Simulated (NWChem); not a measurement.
System meant: InAsH₆O; SMILES of its parts [AsH3].[OH][InH2]

Here is an NWChem input.

```
start job
memory heap 200 mb stack 900 mb global 1100 mb
geometry units angstroms noautoz
  In     0.232345    -1.108660     0.000000
  H      0.884346    -1.474211    -1.560747
  H      0.884346    -1.474211     1.560747
  O     -1.739698    -0.555600     0.000000
  H     -2.389456    -1.264771     0.000000
  As     0.011156     1.768063     0.000000
  H     -0.861522     2.248954     1.131670
  H     -0.861522     2.248954    -1.131670
  H      0.975520     2.940614     0.000000
end
basis spherical
  * library def2-svp
end
dft
  xc xpbe96 cpbe96
  iterations 150
  mulliken
end
task dft energy
```

End of the output:

```
             Grid Information
             ----------------
          Grid used for XC integration:  medium
          Radial quadrature: Mura-Knowles
          Angular quadrature: Lebedev.
          Tag              B.-S. Rad. Rad. Pts. Rad. Cut. Ang. Pts.
          ---              ---------- --------- --------- ---------
          In                  1.55      123          11.0       590
          H                   0.35       45          13.0       434
          O                   0.60       49          11.0       434
          As                  1.15      112          11.0       590
          Grid pruning is: on
          Number of quadrature shells:   464
          Spatial weights used:  Erf1

          Convergence Information
          -----------------------
          Convergence aids based upon iterative change in
          total energy or number of iterations.
          Levelshifting, if invoked, occurs when the
          HOMO/LUMO gap drops below (HL_TOL):  1.00D-02
          DIIS, if invoked, will attempt to extrapolate
          using up to (NFOCK): 10 stored Fock matrices.

                    Damping( 0%)  Levelshifting(0.5)       DIIS
                  --------------- ------------------- ---------------
          dE  on:    start            ASAP                start
          dE off:    2 iters        150 iters           150 iters

      Screening Tolerance Information
      -------------------------------
          Density screening/tol_rho:  1.00D-10
          AO Gaussian exp screening on grid/accAOfunc:  14
          CD Gaussian exp screening on grid/accCDfunc:  20
          XC Gaussian exp screening on grid/accXCfunc:  20
          Schwarz screening/accCoul:  1.00D-08

      Superposition of Atomic Density Guess
      -------------------------------------

      charge =      49.0 In (Indium)

      symmetry species            s     p     d     f
      number of basis functions =10     7     6
      number of cont. functions = 4     4     2
      number of closed shells   = 5     3     2
      number of open shells     = 0     1     0
      open shell occupation     = 0     1     0
 ------------------------------------------------------------------------
 atomscf:atomd: error in atom scf                   0
 ------------------------------------------------------------------------
 ------------------------------------------------------------------------
  current input line :
    22: task dft energy
 ------------------------------------------------------------------------
 ------------------------------------------------------------------------
 This error has not yet been assigned to a category
 ------------------------------------------------------------------------
 For more information see the NWChem manual at https://nwchemgit.github.io

0:atomscf:atomd: error in atom scf:Received an Error in Communication
```

### Question
What is wrong, and how is it mended?

### Answer
The run crashed. Cause: the def2 basis of a heavy element holds valence functions alone and wants its effective core potential (without it all electrons must fit into that basis). This input runs:
```
start job
memory heap 200 mb stack 900 mb global 1100 mb
geometry units angstroms noautoz
  In     0.232345    -1.108660     0.000000
  H      0.884346    -1.474211    -1.560747
  H      0.884346    -1.474211     1.560747
  O     -1.739698    -0.555600     0.000000
  H     -2.389456    -1.264771     0.000000
  As     0.011156     1.768063     0.000000
  H     -0.861522     2.248954     1.131670
  H     -0.861522     2.248954    -1.131670
  H      0.975520     2.940614     0.000000
end
basis spherical
  In library def2-svp
  H library def2-svp
  O library def2-svp
  As library def2-svp
end
ecp
  In library def2-ecp
end
dft
  xc xpbe96 cpbe96
  iterations 150
  mulliken
end
task dft energy
```
It converges to -2504.03580 Ha (PBE/def2-SVP with def2 effective core potentials on In).
